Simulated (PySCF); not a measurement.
Gas-phase reaction: 2 BBr3 + 2 F2 ⇌ 3 Br2 + 2 BF2

Method: PySCF energies plus ideal-gas RRHO corrections (1 bar). † marks an energy on the PBE0/def2-TZVP geometry and frequencies. Open shells (unrestricted): BF2 (multiplicity 2); the rest are closed-shell singlets. Br: all electrons, no relativistic terms.

M06-2X/def2-TZVP† gives ΔH°(298 K) = -561 kJ.

Task: What do r2SCAN/def2-TZVP†, PBE/def2-TZVP†, PBE0/def2-QZVP† give?

Result: r2SCAN/def2-TZVP†: -487 kJ; PBE/def2-TZVP†: -459 kJ; PBE0/def2-QZVP†: -512 kJ. For scale, ΔH°(298 K) is -561 kJ at this level, -473 kJ at ωB97M-V/def2-TZVP†, and runs from -731 to -338 kJ over the 20 levels computed.
